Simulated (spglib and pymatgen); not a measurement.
Simulated powder pattern, Cu Kα1, λ = 1.54056 Å (kinematic, ideal powder, no thermal factors, no anomalous dispersion; the 14 strongest lines at most, above 1 %, up to 2θ = 90°):

```
2θ (°)  I/Imax (%)
------  ----------
22.68          100
23.66           25
24.94           25
26.02           90
29.16           59
30.15           27
30.91           31
31.06           23
33.01           22
34.78           37
37.26           29
46.32           38
53.90           22
55.68           20
```

**Question.** Pick the candidate that matches the pattern.
A. SrNb6O16, Amm2 (No. 38), a = 3.9169 Å, b = 10.5420 Å, c = 15.0306 Å, α = β = γ = 90.00°
B. SrNb2O4, Pbcm (No. 57), a = 5.1265 Å, b = 12.5816 Å, c = 5.9202 Å, α = β = γ = 90.00°
C. SrH2O2, Pnma (No. 62), a = 9.8384 Å, b = 3.9130 Å, c = 6.0106 Å, α = β = γ = 90.00°
D. SrBiO3, P2₁/c (No. 14), a = 5.9550 Å, b = 6.1441 Å, c = 10.3799 Å, α = γ = 90.00°, β = 124.97°

**Answer.** A, SrNb6O16, Amm2 (No. 38), a = 3.9169 Å, b = 10.5420 Å, c = 15.0306 Å, α = β = γ = 90.00°

Other candidates: SrH2O2, DFT-relaxed, Materials Project mp-27425; SrBiO3, DFT-relaxed, Materials Project mp-29164; SrNb2O4, DFT-relaxed, Materials Project mp-768342.

The structure is the DFT-relaxed one (GGA, GGA+U or r2SCAN) of Materials Project entry mp-14482. Analysis: spglib and pymatgen, 0.01 Å.
